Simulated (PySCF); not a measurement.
Isomers of CH5B3. All species are isolated molecules in the gas phase. One relaxed conformer stands for each flexible species; it need not be the lowest. Strings in code marks are SMILES.

Quantity: vertical ionisation energy (energy after one electron is removed minus that of the parent at the parent's geometry), in eV.

Level 1: TPSSh-D3(BJ)/def2-TZVP // CAM-B3LYP-D3(BJ)/def2-TZVP (PySCF)
Level 2: PBE/6-31G* // CAM-B3LYP-D3(BJ)/def2-TZVP (PySCF)
Level 3: minus the HOMO energy of HF/6-31G* // CAM-B3LYP-D3(BJ)/def2-TZVP (PySCF)
Level 4: HF/6-31G* // CAM-B3LYP-D3(BJ)/def2-TZVP (PySCF)

| species | level 1 | level 2 | level 3 | level 4 |
|---|---|---|---|---|
| `BB1BC1` | 9.43 | 9.27 | 9.79 | 8.43 |
| `BBB=C` | 9.02 | 8.94 | 8.84 | 7.49 |
| `B=BBC` | 8.01 | 7.92 | 7.65 | 6.73 |
